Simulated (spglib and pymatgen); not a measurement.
## EuAl in Pmmn

Space group Pmmn, origin choice 1 (No. 59); a = 5.751 Å, b = 9.478 Å, c = 9.975 Å, α = 90.00°, β = 90.00°, γ = 90.00°

| atom | site | symmetry | x | y | z |
|---|---|---|---|---|---|
| Eu | 4e | m.. | 0.0000 | 0.3200 | 0.0857 |
| Eu | 4e | m.. | 0.0000 | 0.1987 | 0.6906 |
| Eu | 2b | mm2 | 0.0000 | 0.5000 | 0.4922 |
| Al | 4f | .m. | 0.2578 | 0.0000 | 0.1849 |
| Al | 4e | m.. | 0.0000 | 0.1420 | 0.3714 |
| Al | 2a | mm2 | 0.0000 | 0.0000 | 0.9581 |

Problem. List all atoms of the conventional cell.

Solution. 20 atoms, in fractional coordinates:

```csv
atom,x,y,z
Eu,0.0000,0.3200,0.0857
Eu,0.0000,0.6800,0.0857
Eu,0.5000,0.1800,0.9143
Eu,0.5000,0.8200,0.9143
Eu,0.0000,0.1987,0.6906
Eu,0.0000,0.8013,0.6906
Eu,0.5000,0.3013,0.3094
Eu,0.5000,0.6987,0.3094
Eu,0.0000,0.5000,0.4922
Eu,0.5000,0.0000,0.5078
Al,0.2422,0.5000,0.8151
Al,0.2578,0.0000,0.1849
Al,0.7422,0.0000,0.1849
Al,0.7578,0.5000,0.8151
Al,0.0000,0.1420,0.3714
Al,0.0000,0.8580,0.3714
Al,0.5000,0.3580,0.6286
Al,0.5000,0.6420,0.6286
Al,0.0000,0.0000,0.9581
Al,0.5000,0.5000,0.0419
```

The structure is the DFT-relaxed one (GGA, GGA+U or r2SCAN) of Materials Project entry mp-1189619. Analysis: spglib and pymatgen, 0.01 Å.
